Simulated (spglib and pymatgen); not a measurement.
# TlCuPSe3 in P2₁/c

Space group P2₁/c (No. 14); a = 7.667 Å, b = 9.439 Å, c = 11.468 Å, α = γ = 90.00°, β = 130.78°

```csv
atom,site,symmetry,x,y,z
Tl,4e,1,0.2907,0.4747,0.2436
Cu,4e,1,0.0874,0.1660,0.2675
P,4e,1,0.0703,0.8986,0.0699
Se,4e,1,0.7715,0.2241,0.0076
Se,4e,1,0.6775,0.4731,0.1894
Se,4e,1,0.2394,0.2815,0.4974
```

Q: Decompose the zone-centre vibrations into irreducible representations and say which are IR or Raman active.

A: Point group 2/m, 24 atoms in the primitive cell, 72 modes. Γ = 18Ag + 18Bg + 18Au + 18Bu. Acoustic: Au + 2Bu. IR active: 17Au + 16Bu. Raman active: 18Ag + 18Bg. Silent: none. (Labels as in phonopy's character tables, standard setting.)

Structure: Materials Project mp-569129, relaxed with DFT. Analysis: spglib and pymatgen, 0.01 Å.
